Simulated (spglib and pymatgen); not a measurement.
Space group C2/c (No. 15); a = 12.3568 Å, b = 13.0348 Å, c = 6.9974 Å, α = γ = 90.00°, β = 113.54°

```csv
atom,site,symmetry,x,y,z
K,4e,2,0.0000,0.0108,0.7500
K,4b,-1,0.0000,0.5000,0.0000
Mn,8f,1,0.2214,0.1598,0.1310
Mn,4e,2,0.0000,0.2597,0.2500
As,8f,1,0.2381,0.1153,0.6211
As,4e,2,0.0000,0.7213,0.2500
O,8f,1,0.1549,0.1646,0.3794
O,8f,1,0.1857,0.0050,0.1271
O,8f,1,0.4591,0.2948,0.0279
O,8f,1,0.1179,0.3836,0.3350
O,8f,1,0.2801,0.3133,0.1874
O,8f,1,0.3911,0.1355,0.2236
```

Q: Decompose the zone-centre vibrations into irreducible representations and say which are IR or Raman active.

A: Point group 2/m, 40 atoms in the primitive cell, 120 modes. Γ = 27Ag + 30Bg + 30Au + 33Bu. Acoustic: Au + 2Bu. IR active: 29Au + 31Bu. Raman active: 27Ag + 30Bg. Silent: none. (Labels as in phonopy's character tables, standard setting.)

Structure: Materials Project mp-1195778, relaxed with DFT. By spglib and pymatgen, symprec 0.01 Å.
